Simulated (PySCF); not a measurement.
Gas-phase reaction: 2 ZnH2 + 3 C2H6 → 2 ZnCH3 + 4 CH4

Method: PySCF energies plus ideal-gas RRHO corrections (1 bar). † marks an energy on the PBE0/def2-TZVP geometry and frequencies. CCSD(T) freezes the core. Open shells (unrestricted): ZnCH3 (multiplicity 2); the rest are closed-shell singlets. B3LYP is the form with VWN-RPA correlation. Zn: all electrons, no relativistic terms. ZnH2, ZnCH3: computed as isolated molecules; such fragments, hydroxides, amides, oligomers or adducts are transient or little studied in the gas. CCSD(T) isn't extrapolated to the basis-set limit.

```json
[
 {"level": "B3LYP/def2-TZVP†", "ΔH°(298 K), kJ": "53"},
 {"level": "BLYP/def2-TZVP†", "ΔH°(298 K), kJ": "38"},
 {"level": "CCSD(T)/def2-SVP†", "ΔH°(298 K), kJ": "(withheld)"},
 {"level": "LDA/def2-TZVP†", "ΔH°(298 K), kJ": "130"},
 {"level": "ωB97M-V/def2-TZVP†", "ΔH°(298 K), kJ": "(withheld)"},
 {"level": "ωB97X-V/def2-TZVP†", "ΔH°(298 K), kJ": "(withheld)"}
]
```

Complete the blanks.


- CCSD(T)/def2-SVP†, ΔH°(298 K), kJ: 94
- ωB97M-V/def2-TZVP†, ΔH°(298 K), kJ: 95
- ωB97X-V/def2-TZVP†, ΔH°(298 K), kJ: 111
